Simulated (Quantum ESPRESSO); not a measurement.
Quantum ESPRESSO run on KCl (P1, 2 atoms in the cell): self-consistent single point

Level of theory: PBE, PseudoDojo standard norm-conserving (PBE) pseudopotentials (plane waves; Quantum ESPRESSO).

The input file:

```fortran
&control
 calculation = 'scf'
 outdir = './tmp/'
 pseudo_dir = './'
 tprnfor = .true.
 tstress = .true.
/
&system
 ibrav = 0
 nat = 2
 ntyp = 2
 ecutwfc = 75
 occupations = 'fixed'
 nbnd = 14
/
&electrons
 conv_thr = 1.0d-10
 mixing_beta = 0.3
/
ATOMIC_SPECIES
K     39.0983  K.upf
Cl    35.4500  Cl.upf
CELL_PARAMETERS angstrom
   0.000000000     3.141870000     3.141870000
   3.141870000     0.000000000     3.141870000
   3.141870000     3.141870000     0.000000000
ATOMIC_POSITIONS crystal
K    -0.000927000   -0.000386000   -0.000260000
Cl    0.500927000    0.500386000    0.500260000
K_POINTS automatic
5 5 5  0 0 0
```

Output, abridged:

```
     G-vector sticks info
     --------------------
     sticks:   dense  smooth     PW     G-vecs:    dense   smooth      PW
     Sum        1459    1459    421                36661    36661    5769

     bravais-lattice index     =            0
     lattice parameter (alat)  =       8.3966  a.u.
     unit-cell volume          =     418.5923 (a.u.)^3
     number of atoms/cell      =            2
     number of atomic types    =            2
     number of electrons       =        16.00
     number of Kohn-Sham states=           14
     kinetic-energy cutoff     =      75.0000  Ry
     charge density cutoff     =     300.0000  Ry
     scf convergence threshold =      1.0E-10
     mixing beta               =       0.3000
     number of iterations used =            8  plain     mixing
     Exchange-correlation= PBE
                           (   1   4   3   4   0   0   0)

     crystal axes: (cart. coord. in units of alat)
               a(1) = (   0.000000   0.707107   0.707107 )
               a(2) = (   0.707107   0.000000   0.707107 )
               a(3) = (   0.707107   0.707107   0.000000 )

     reciprocal axes: (cart. coord. in units 2 pi/alat)
               b(1) = ( -0.707107  0.707107  0.707107 )
               b(2) = (  0.707107 -0.707107  0.707107 )
               b(3) = (  0.707107  0.707107 -0.707107 )

     ./K.upf
     Pseudo is Norm-conserving + core correction, Zval =  9.0
     Using radial grid of 2222 points,  6 beta functions with:

     ./Cl.upf
     Pseudo is Norm-conserving + core correction, Zval =  7.0
     Using radial grid of 1028 points,  6 beta functions with:

     atomic species   valence    mass     pseudopotential
     K                 9.00    39.09830     K ( 1.00)
     Cl                7.00    35.45000     Cl( 1.00)

     No symmetry found

   Cartesian axes

     site n.     atom                  positions (alat units)
         1        K      tau(   1) = (  -0.0004568  -0.0008393  -0.0009284  )
         2        Cl     tau(   2) = (   0.7075636   0.7079461   0.7080352  )

     number of k points=    63
                       cart. coord. in units 2pi/alat
        k(    1) = (   0.0000000   0.0000000   0.0000000), wk =   0.0160000
        k(    2) = (   0.1414214   0.1414214  -0.1414214), wk =   0.0320000
        k(    3) = (   0.2828427   0.2828427  -0.2828427), wk =   0.0320000
   [... 60 lines left out ...]

     Dense  grid:    36661 G-vectors     FFT dimensions: (  48,  48,  48)

     Initial potential from superposition of free atoms

     starting charge      15.9808, renormalised to      16.0000

     Self-consistent Calculation

     iteration #  1     ecut=    75.00 Ry     beta= 0.30
     Davidson diagonalization with overlap
     ethr =  1.00E-02,  avg # of iterations =  7.2

     Threshold (ethr) on eigenvalues was too large:
     Diagonalizing with lowered threshold

     Davidson diagonalization with overlap
     ethr =  4.57E-04,  avg # of iterations =  3.0

     total energy              =     -93.19172276 Ry
     estimated scf accuracy    <       0.07084025 Ry

     iteration #  2     ecut=    75.00 Ry     beta= 0.30
     Davidson diagonalization with overlap
     ethr =  4.43E-04,  avg # of iterations =  2.3

     total energy              =     -93.19389794 Ry
     estimated scf accuracy    <       0.01261950 Ry

     iteration #  3     ecut=    75.00 Ry     beta= 0.30
     Davidson diagonalization with overlap
     c_bands:  1 eigenvalues not converged
     c_bands:  1 eigenvalues not converged
     c_bands:  1 eigenvalues not converged
     ethr =  7.89E-05,  avg # of iterations =  9.1

     total energy              =     -93.19653683 Ry
     estimated scf accuracy    <       0.00169340 Ry

   [... 5 blocks of this kind left out ...]

     iteration #  9     ecut=    75.00 Ry     beta= 0.30
     Davidson diagonalization with overlap
     ethr =  2.56E-11,  avg # of iterations =  3.4

     total energy              =     -93.19673760 Ry
     estimated scf accuracy    <          4.8E-09 Ry

     iteration # 10     ecut=    75.00 Ry     beta= 0.30
     Davidson diagonalization with overlap
     ethr =  2.56E-11,  avg # of iterations =  2.0

     End of self-consistent calculation

          k = 0.0000 0.0000 0.0000 (  4621 PWs)   bands (ev):

   -26.2506 -11.1886  -9.7111  -9.7111  -9.7111   0.9341   0.9341   0.9341
     6.1389   9.3030   9.3031   9.3033  10.1634  10.1635

          k = 0.1414 0.1414-0.1414 (  4612 PWs)   bands (ev):

   -26.2469 -11.2592  -9.7144  -9.7144  -9.6217   0.5097   0.8153   0.8153
     7.0148   9.1060   9.7915   9.7917  10.6867  10.6870

   [... 61 blocks of this kind left out ...]

     highest occupied, lowest unoccupied level (ev):     0.9341    6.1389

!    total energy              =     -93.19673760 Ry
     estimated scf accuracy    <          2.1E-11 Ry

     The total energy is the sum of the following terms:
     one-electron contribution =     -29.39679981 Ry
     hartree contribution      =      19.83385908 Ry
     xc contribution           =     -21.87694616 Ry
     ewald contribution        =     -61.75685070 Ry

     convergence has been achieved in  10 iterations

     Forces acting on atoms (cartesian axes, Ry/au):

     atom    1 type  1   force =     0.00021261    0.00039098    0.00043245
     atom    2 type  2   force =    -0.00021261   -0.00039098   -0.00043245

     Total force =     0.000878     Total SCF correction =     0.000004

          total   stress  (Ry/bohr**3)                   (kbar)     P=        8.30
   0.00005635  -0.00000001  -0.00000001            8.29       -0.00       -0.00
  -0.00000001   0.00005642  -0.00000003           -0.00        8.30       -0.00
  -0.00000001  -0.00000003   0.00005644           -0.00       -0.00        8.30

   JOB DONE.
```

The run converged in 10 iterations.

The starting cell comes from a database of computed structures (which also holds hypothetical and non-ambient phases and stackings), without a prior relaxation at this level. Its atoms were displaced at random from the sites of space group no. 225.

Cost on one core of a shared machine: roughly 80 s.
